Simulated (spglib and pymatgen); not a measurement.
La₃Si₃Ni: a form to analyse

```yaml
crystal:
  lattice:
    - [-2.04218, 2.19380, 9.12971]
    - [2.04218, -2.19380, 9.12971]
    - [2.04218, 2.19380, -9.12971]
  atoms:
    - { symbol: La, position: [0.81619, 0.31619, 0.50000] }
    - { symbol: La, position: [0.18122, 0.68122, 0.50000] }
    - { symbol: La, position: [0.00081, 0.00081, 0.00000] }
    - { symbol: Si, position: [0.63288, 0.13288, 0.50000] }
    - { symbol: Si, position: [0.36302, 0.86302, 0.50000] }
    - { symbol: Si, position: [0.44037, 0.44037, 0.00000] }
    - { symbol: Ni, position: [0.56551, 0.56551, 0.00000] }
```

**Question.** Compute the reciprocal basis b1, b2, b3 (a_i·b_j = 2π δ_ij).

**Answer.** rows in 1/Å:
```
0.0000  1.4320  0.3441
1.5383  0.0000  0.3441
1.5383  1.4320  0.0000
```

Zone volume 1.516 Å⁻³.

**Question.** Reduce the Γ-centred 11×11×11 Monkhorst–Pack mesh by symmetry and time reversal: how many points are left?

**Answer.** 216 of 1331.

Structure: Materials Project mp-1223188, relaxed with DFT. Analysis: spglib and pymatgen, 0.01 Å.
